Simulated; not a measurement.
A set of related cells and their density of states at the Fermi level.

Cell A: CaC2 (I4/mmm), 3 atoms in the cell; this is a cell whose start was taken from, or built on, an entry of a structure database, and that this text hasn't matched to a measured one, k-point mesh 10×10×10 on the run's own vectors.
```
CaC2
1.0
    3.88911     0.00000     0.00000
    0.00000     3.88911     0.00000
   -1.94456    -1.94456     3.19471
Ca C
1 2
Cartesian
  0.00000   0.00000   0.00000
  1.94456   1.94456   0.63021
  0.00000   0.00000   2.56450
```

Cell B: CaC2 (C2/c), 6 atoms in the cell; this is a cell whose start was taken from, or built on, an entry of a structure database, and that this text hasn't matched to a measured one, k-point mesh 10×10×6 on the run's own vectors.
```
CELL_PARAMETERS angstrom
     -3.31054     2.07734     0.00182
     -3.31054    -2.07734     0.00182
     -2.21035     0.00000     7.11083
ATOMIC_POSITIONS crystal
  Ca 0.82255 0.17745 0.75000
  Ca 0.17745 0.82255 0.25000
  C  0.57804 0.86211 0.56141
  C  0.42196 0.13789 0.43859
  C  0.13789 0.42196 0.93859
  C  0.86211 0.57804 0.06141
```

Cell C: CaC2 (Cmcm), 6 atoms in the cell; this is a cell whose start was taken from, or built on, an entry of a structure database, and that this text hasn't matched to a measured one, k-point mesh 10×8×10 on the run's own vectors.
```yaml
crystal:
  lattice:
    - [3.75378, 0.00000, 0.00000]
    - [0.00000, 0.00000, -4.76134]
    - [-1.87689, 4.36971, 0.00000]
  atoms:
    - { symbol: Ca, position: [0.14592, 0.75000, 0.29184] }
    - { symbol: Ca, position: [0.85408, 0.25000, 0.70816] }
    - { symbol: C, position: [0.43852, 0.60323, 0.87705] }
    - { symbol: C, position: [0.56148, 0.39677, 0.12295] }
    - { symbol: C, position: [0.56148, 0.10323, 0.12295] }
    - { symbol: C, position: [0.43852, 0.89677, 0.87705] }
```

Computed with an electronic-structure code (plane waves, PAW), the program's default PAW set, cutoff 500 eV. The structures are at rest with PBE; other levels are single points on them. Neutral cells; Fermi-Dirac smearing of at most 0.05 eV in the solids, energies taken to zero width. The lattices are those relaxed with PBE, so at other levels the solids can be strained. The structures are the rest points that the relaxations reached, not proven lowest. A dispersion term ran beside these levels; it doesn't touch the electrons. Both spins, broadened by a Gaussian of 0.2 eV on the run's mesh.

Problem. Predict the density of states at the Fermi level (states/eV per atom) of each cell with r2SCAN.

Solution. 
```
system      r2SCAN
------  ----------
A       0 (gapped)
B       0 (gapped)
C             0.17
```

With r2SCAN the value is lowest for A and B and highest for C.

The program is an electronic-structure code.
